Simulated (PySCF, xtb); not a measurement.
disilene (H4Si2), SMILES [SiH2]=[SiH2].

GFN2-xTB in xtb 6.7.1 at its own geometry gives an orbital gap of 1.47 eV and a dipole moment of 0.01 D.

Coordinates come from a B3LYP-D3(BJ)/def2-TZVP optimisation.

Q: What does ωB97X/def2-TZVPD in PySCF give? (The exact figures need the calculation; the answer reports its results.)

A: gap 7.79 eV (levels -8.09 and -0.31 eV), dipole 0.00 D.
